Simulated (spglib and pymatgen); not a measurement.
```
Ag3PO4
1.0
    4.24423     2.45041     3.49348
   -4.24423     2.45041     3.49348
    0.00000    -4.90082     3.49348
Ag P O
6 2 8
Direct
  0.00118   0.49753   0.19246
  0.19246   0.00118   0.49753
  0.49753   0.19246   0.00118
  0.69246   0.99753   0.50118
  0.99753   0.50118   0.69246
  0.50118   0.69246   0.99753
  0.50129   0.50129   0.50129
  0.00129   0.00129   0.00129
  0.15114   0.15114   0.15114
  0.65114   0.65114   0.65114
  0.86904   0.84274   0.15359
  0.15359   0.86904   0.84274
  0.84274   0.15359   0.86904
  0.65359   0.34274   0.36904
  0.34274   0.36904   0.65359
  0.36904   0.65359   0.34274
```

Give the reciprocal lattice vectors (with 2π) and the volume of the Brillouin zone.

rows in 1/Å:
```
 0.7402   0.4274   0.5995
-0.7402   0.4274   0.5995
 0.0000  -0.8547   0.5995
```

Zone volume 1.138 Å⁻³.

Reduce the Γ-centred 8×8×8 Monkhorst–Pack mesh by symmetry and time reversal: how many points are left?

65 of 512.

Coordinates from mp-1229128 of the Materials Project (computed, not measured). (spglib and pymatgen; tolerance 0.01 Å.)
